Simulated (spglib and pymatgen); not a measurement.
Ti3(BiO3)4: orthorhombic, a = 33.5080 Å, b = 5.5156 Å, c = 5.4283 Å, α = 90.00°, β = 90.00°, γ = 90.00°.

### Question
Compute d for (1 2 -2) and (3 3 -2) and their interplanar angle.

### Answer
d(1 2 -2) = 1.931 Å, d(3 3 -2) = 1.508 Å, angle between normals 12.1°; both lie in the zone [2 -4 -3].

### Question
Give the spacings of the planes (-2 0 3) and (1 1 -1) and the angle between them.

### Answer
d(-2 0 3) = 1.799 Å, d(1 1 -1) = 3.843 Å, angle between normals 135.7°; both lie in the zone [-3 1 -2].

### Question
Give the spacings of the planes (023) and (2 -1 0) and the angle between them.

### Answer
d(023) = 1.513 Å, d(2 -1 0) = 5.239 Å, angle between normals 121.4°; both lie in the zone [3 6 -4].

Structure: Materials Project mp-622198, relaxed with DFT. (spglib and pymatgen; tolerance 0.01 Å.)
